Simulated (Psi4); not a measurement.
HCl2Ge, charge +1, singlet, at a GFN2-xTB geometry (a state made from the parent by changing its charge); TPSSH/6-31G run with Psi4.

Input for Psi4:
```
memory 2 GB

molecule mol {
1 1
Cl   -0.529269   -1.753536    0.009501
Ge    0.510236    0.003494    0.016732
Cl   -0.551665    1.746225   -0.038334
H     2.048312    0.012489   -0.045252
}

set {
  basis 6-31g
  reference rks
}

energy('tpssh')
print_variables()
```

The log (banner, timings and long lists left out):

```
   => Loading Basis Set <=

    Name: 6-31G
    Role: ORBITAL
    Keyword: BASIS

         ---------------------------------------------------------
                                   SCF
               by Justin Turney, Rob Parrish, Andy Simmonett
                          and Daniel G. A. Smith
                              RKS Reference
         ---------------------------------------------------------

  ==> Geometry <==

    Molecular point group: c1
    Full point group: C1

    Geometry (in Angstrom), charge = 1, multiplicity = 1:

       Center              X                  Y                   Z               Mass
    ------------   -----------------  -----------------  -----------------  -----------------
         CL          -0.542954438040    -1.753640993343     0.008237865627    34.968852682000
         GE           0.496550561960     0.003389006657     0.015468865627    73.921177761000
         CL          -0.565350438040     1.746120006657    -0.039597134373    34.968852682000
         H            2.034626561960     0.012384006657    -0.046515134373     1.007825032230

  Running in c1 symmetry.

  Rotational constants: A =      0.38388  B =      0.07870  C =      0.06531 [cm^-1]
  Rotational constants: A =  11508.33914  B =   2359.22251  C =   1958.01800 [MHz]
  Nuclear repulsion =  342.469474152561418

  Charge       = 1
  Multiplicity = 1
  Electrons    = 66
  Nalpha       = 33
  Nbeta        = 33

  ==> Algorithm <==

  SCF Algorithm Type is DF.
  DIIS enabled.
  MOM disabled.
  Fractional occupation disabled.
  Guess Type is SAD.
  Energy threshold   = 1.00e-06
  Density threshold  = 1.00e-06
  Integral threshold = 1.00e-12

  ==> Primary Basis <==

  Basis Set: 6-31G
    Blend: 6-31G
    Number of shells: 27
    Number of basis functions: 57
    Number of Cartesian functions: 57
    Spherical Harmonics?: false
    Max angular momentum: 2

  ==> DFT Potential <==

   => LibXC <=

    Version 7.1.2
    S. Lehtola, C. Steigemann, M. J. T. Oliveira, and M. A. L. Marques,  SoftwareX 7, 1–5 (2018) (10.1016/j.softx.2017.11.002)

   => Composite Functional: TPSSH <=

    TPSSh Hyb-GGA Exchange-Correlation Functional

    V. N. Staroverov, G. E. Scuseria, J. Tao, and J. P. Perdew,  J. Chem. Phys. 119, 12129 (2003) (10.1063/1.1626543)

    Deriv               =              1
    GGA                 =           TRUE
    Meta                =           TRUE

    Exchange Hybrid     =           TRUE
    MP2 Hybrid          =          FALSE

   => Exchange Functionals <=

    0.9000   Tao, Perdew, Staroverov & Scuseria

   => Exact (HF) Exchange <=

    0.1000               HF

   => Correlation Functionals <=

    1.0000   Tao, Perdew, Staroverov & Scuseria

   => LibXC Density Thresholds  <==

    XC_HYB_MGGA_XC_TPSSH:  1.00E-15

   => Molecular Quadrature <=

    Radial Scheme          =       TREUTLER
    Pruning Scheme         =           NONE
    Nuclear Scheme         =       TREUTLER

    Blocking Scheme        =         OCTREE
    BS radius alpha        =              1
    Pruning alpha          =              1
    Radial Points          =             75
    Spherical Points       =            302
    Total Points           =          85902
    Total Blocks           =            724
    Max Points             =            256
    Max Functions          =             56
    Weights Tolerance      =       1.00E-15

   => Loading Basis Set <=

    Name: (6-31G AUX)
    Role: JKFIT
    Keyword: DF_BASIS_SCF

  ==> Integral Setup <==

  SCF_SUBTYPE=INCORE selected. In-core MEM_DF algorithm will be used.
  Using in-core AOs.

  ==> MemDFJK: Density-Fitted J/K Matrices <==

    J tasked:                   Yes
    K tasked:                   Yes
    wK tasked:                   No
    Algorithm:                 Core
    Schwarz Cutoff:           1E-12
    Mask sparsity (%):       4.0012
    Fitting Condition:        1E-10

   => Auxiliary Basis Set <=

  Basis Set: (6-31G AUX)
    Blend: CC-PVDZ-JKFIT
    Number of shells: 128
    Number of basis functions: 494
    Number of Cartesian functions: 494
    Spherical Harmonics?: false
    Max angular momentum: 3

  Minimum eigenvalue in the overlap matrix is 8.0066966771E-04.
  Reciprocal condition number of the overlap matrix is 1.7192660882E-04.
    Using symmetric orthogonalization.

  ==> Pre-Iterations <==

  SCF Guess: Superposition of Atomic Densities via on-the-fly atomic UHF (no occupation information).

   -------------------------
    Irrep   Nso     Nmo
   -------------------------
     A         57      57
   -------------------------
    Total      57      57
   -------------------------

  ==> Iterations <==

                           Total Energy        Delta E     RMS |[F,P]|

   @DF-RKS iter SAD: -2994.74846878086873   -2.99475e+03   0.00000e+00
   @DF-RKS iter   1: -2995.91448313158389   -1.16601e+00   4.96058e-02 ADIIS/DIIS
   @DF-RKS iter   2: -2994.84398478856292    1.07050e+00   7.02460e-02 ADIIS/DIIS
   @DF-RKS iter   3: -2997.21580320252497   -2.37182e+00   5.35057e-03 ADIIS/DIIS
   @DF-RKS iter   4: -2997.22548134646922   -9.67814e-03   1.12740e-03 ADIIS/DIIS
   @DF-RKS iter   5: -2997.22854711320861   -3.06577e-03   2.19836e-04 ADIIS/DIIS
   @DF-RKS iter   6: -2997.22865033896278   -1.03226e-04   1.11876e-05 DIIS
   @DF-RKS iter   7: -2997.22865064198095   -3.03018e-07   1.99235e-06 DIIS
   @DF-RKS iter   8: -2997.22865065260339   -1.06224e-08   3.50601e-07 DIIS
  Energy and wave function converged.

  ==> Post-Iterations <==

   Electrons on quadrature grid:
      Ntotal   =   65.9999956715 ; deviation = -4.328e-06

    Orbital Energies [Eh]
    ---------------------

    Doubly Occupied:

       1A   -398.782814     2A   -101.633510     3A   -101.633508
       4A    -49.912334     5A    -44.410046     6A    -44.408074
       7A    -44.406700     8A     -9.642994     9A     -9.642992
      10A     -7.391728    11A     -7.391720    12A     -7.382271
      13A     -7.382260    14A     -7.379398    15A     -7.379393
      16A     -6.483545    17A     -4.652935    18A     -4.651017
      19A     -4.645640    20A     -1.457015    21A     -1.453452
      22A     -1.452812    23A     -1.449211    24A     -1.448510
      25A     -1.102812    26A     -1.070298    27A     -0.789266
      28A     -0.658092    29A     -0.645261    30A     -0.599191
      31A     -0.563478    32A     -0.560830    33A     -0.555680

    Virtual:

      34A     -0.368054    35A     -0.328284    36A     -0.212856
      37A     -0.132339    38A     -0.109751    39A     -0.049577
      40A     -0.036089    41A     -0.025846    42A      0.224438
      43A      0.229334    44A      0.240360    45A      0.284862
      46A      0.306295    47A      0.331924    48A      0.394408
      49A      0.397645    50A      0.760361    51A      1.613661
      52A      2.423485    53A      2.423698    54A      2.466820
      55A      2.479608    56A      2.482720    57A     71.410085

    Final Occupation by Irrep:
              A
    DOCC [    33 ]
    NA   [    33 ]
    NB   [    33 ]

  @DF-RKS Final Energy: -2997.22865065260339

   => Energetics <=

    Nuclear Repulsion Energy =            342.4694741525614177
    One-Electron Energy =               -4830.2612391747106813
    Two-Electron Energy =                1613.0123079436873468
    DFT Exchange-Correlation Energy =    -122.4491935741423134
    Empirical Dispersion Energy =           0.0000000000000000
    VV10 Nonlocal Energy =                  0.0000000000000000
    Total Energy =                      -2997.2286506526038465

Computation Completed

Properties will be evaluated at   0.000000,   0.000000,   0.000000 [a0]

Properties computed using the SCF density matrix

 Multipole Moments:

 ------------------------------------------------------------------------------------
     Multipole            Electronic (a.u.)      Nuclear  (a.u.)        Total (a.u.)
 ------------------------------------------------------------------------------------

 L = 1.  Multiply by 2.5417464519 to convert [e a0] to [Debye]
 Dipole X            :          2.7807696           -1.7327624            1.0480072
 Dipole Y            :          0.0203382           -0.0132745            0.0070637
 Dipole Z            :          0.1860252           -0.1599067            0.0261185
 Magnitude           :                                                    1.0483564

 ------------------------------------------------------------------------------------

  Variable Map:
  ----------------------------------------------------------------------------
  "CURRENT ENERGY"              =>   -2997.228650652603
  "CURRENT REFERENCE ENERGY"    =>   -2997.228650652603
  "DD SOLVATION ENERGY"         =>       0.000000000000
  "DFT FUNCTIONAL TOTAL ENERGY" =>   -2997.228650652604
  "DFT TOTAL ENERGY"            =>   -2997.228650652604
  "DFT VV10 ENERGY"             =>       0.000000000000
  "DFT XC ENERGY"               =>    -122.449193574142
  "GRID ELECTRONS ALPHA"        =>      32.999997835763
  "GRID ELECTRONS BETA"         =>      32.999997835763
  "GRID ELECTRONS TOTAL"        =>      65.999995671527
  "NUCLEAR REPULSION ENERGY"    =>     342.469474152561
  "ONE-ELECTRON ENERGY"         =>   -4830.261239174711
  "PCM POLARIZATION ENERGY"     =>       0.000000000000
  "PE ENERGY"                   =>       0.000000000000
  "SCF ITERATION ENERGY"        =>   -2997.228650652603
  "SCF ITERATIONS"              =>       8.000000000000
  "SCF TOTAL ENERGY"            =>   -2997.228650652603
  "TWO-ELECTRON ENERGY"         =>    1613.012307943687
  "XC GRID RADIAL POINTS"       =>      75.000000000000
  "XC GRID SPHERICAL POINTS"    =>     302.000000000000
  "XC GRID TOTAL POINTS"        =>   85902.000000000000

  Array Variable Map:
  ----------------------------------------------------------------------------
  "CURRENT DIPOLE"              =>       1.048007222270 ... 0.026118494751 1 by 3
  "SCF DIPOLE"                  =>       1.048007222270 ... 0.026118494751 1 by 3
  "SCF TOTAL ENERGIES"          =>   -2994.748468780869 ... -2997.228650652603 1 by 9
```
